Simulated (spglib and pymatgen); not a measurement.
Total pair distribution g(r) of the ideal crystal, all pairs weighted alike, broadened by a Gaussian of σ = 0.08 Å:

```
r (Å) | g(r)
      1.9 |  0.00
      2.0 | # 0.10
      2.1 | ########## 1.48
      2.2 | ############################## 4.41
      2.3 | ################### 2.77
      2.4 | ## 0.37
      2.5 |  0.06
      2.6 | #### 0.58
      2.7 | ########## 1.51
      2.8 | ###### 0.83
      2.9 | # 0.10
      3.0 | # 0.21
      3.1 | ########## 1.45
      3.2 | ################ 2.31
      3.3 | ############## 1.99
      3.4 | ############### 2.18
      3.5 | ########## 1.42
      3.6 | #### 0.64
      3.7 | #### 0.62
      3.8 | ############### 2.23
      3.9 | ############## 2.08
      4.0 | ##### 0.71
      4.1 | ##### 0.68
      4.2 | ### 0.39
      4.3 | #### 0.58
      4.4 | ############## 2.06
      4.5 | ########### 1.67
      4.6 | ## 0.34
      4.7 | ## 0.23
      4.8 | # 0.19
      4.9 | # 0.09
      5.0 | #### 0.66
      5.1 | ############ 1.70
      5.2 | ###### 0.95
      5.3 | ### 0.49
      5.4 | ########### 1.57
      5.5 | ########## 1.48
      5.6 | ## 0.33
      5.7 | # 0.09
      5.8 | ### 0.46
      5.9 | ##### 0.69
      6.0 | ###### 0.94
```

Q: Which structure gives this pair distribution?
A. YBrO, P4/nmm, origin choice 1 (No. 129), a = b = 3.8409 Å, c = 8.6432 Å, α = β = γ = 90.00°
B. YOF, R-3m, hexagonal axes (No. 166), a = b = 3.7957 Å, c = 18.8899 Å, α = β = 90.00°, γ = 120.00°
C. Na3BrO, Pm-3m (No. 221), a = b = c = 4.5331 Å, α = β = γ = 90.00°
D. YCrO4, I4₁/amd, origin choice 1 (No. 141), a = b = 7.1124 Å, c = 6.2506 Å, α = β = γ = 90.00°

A: A, YBrO, P4/nmm, origin choice 1 (No. 129), a = b = 3.8409 Å, c = 8.6432 Å, α = β = γ = 90.00°

Other candidates: YOF, DFT-relaxed, Materials Project mp-3637; YCrO4, DFT-relaxed, Materials Project mp-18825; Na3BrO, DFT-relaxed, Materials Project mp-985586.

Coordinates from mp-768906 of the Materials Project (computed, not measured). Analysis: spglib and pymatgen, 0.01 Å.
